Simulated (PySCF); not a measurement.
Gas-phase reaction: 4 Si2H5 + 3 H3SiNH2 → 2 SiH4 + 3 trisilylamine

Computed with PySCF and rigid-rotor harmonic-oscillator thermochemistry at 1 bar. † marks an energy on the PBE0/def2-TZVP geometry and frequencies; other levels use their own. 6-31G* has spherical d functions here. Open shells (unrestricted): Si2H5 (multiplicity 2); the rest are closed-shell singlets. B3LYP is the form with VWN-RPA correlation. Si2H5, H3SiNH2: computed as isolated molecules; such fragments, hydroxides, amides, oligomers or adducts are transient or little studied in the gas. The harmonic model lacks anharmonicity and excited electronic states, which grow with temperature; levels with a mode under 35 cm⁻¹ are left out. Internal rotation in Si2H5, H3SiNH2, trisilylamine is treated as a harmonic vibration of one conformer, which makes the entropy rough.

ΔH° and ΔS° at 298 K: B3LYP/6-31G* -839 kJ, -440 J/K; B3LYP/def2-TZVP† -867 kJ, -452 J/K; BLYP/def2-TZVP† -818 kJ, -452 J/K; HF/6-31G* -808 kJ, -468 J/K.

With the heat capacities included, give log10 K (1 bar) at 600, 1200, 1600, 2000, 2500 K from B3LYP/6-31G*, B3LYP/def2-TZVP†, BLYP/def2-TZVP†, HF/6-31G*.


```csv
T (K),B3LYP/6-31G*,B3LYP/def2-TZVP†,BLYP/def2-TZVP†,HF/6-31G*
600,49.8,51.7,47.4,45.7
1200,13.5,14.1,11.9,10.5
1600,4.6,4.9,3.3,1.9
2000,-0.6,-0.5,-1.8,-3.1
2500,-4.6,-4.7,-5.8,-7.0
```
